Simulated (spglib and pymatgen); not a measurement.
Lu3GaC in Pm-3m

Space group Pm-3m (No. 221); a = 4.6857 Å, b = 4.6857 Å, c = 4.6857 Å, α = 90.00°, β = 90.00°, γ = 90.00°

```json
[
 {"atom": "Lu", "site": "3d", "symmetry": "4/mm.m", "x": "0.0000", "y": "0.0000", "z": "0.5000"},
 {"atom": "Ga", "site": "1b", "symmetry": "m-3m", "x": "0.5000", "y": "0.5000", "z": "0.5000"},
 {"atom": "C", "site": "1a", "symmetry": "m-3m", "x": "0.0000", "y": "0.0000", "z": "0.0000"}
]
```

**Question.** Generate every atomic position in the conventional cell.

**Answer.** 5 atoms, in fractional coordinates:

| atom | x | y | z |
|---|---|---|---|
| Lu | 0.0000 | 0.0000 | 0.5000 |
| Lu | 0.0000 | 0.5000 | 0.0000 |
| Lu | 0.5000 | 0.0000 | 0.0000 |
| Ga | 0.5000 | 0.5000 | 0.5000 |
| C | 0.0000 | 0.0000 | 0.0000 |

The structure is the DFT-relaxed one (GGA, GGA+U or r2SCAN) of Materials Project entry mp-1206912. (spglib and pymatgen; tolerance 0.01 Å.)
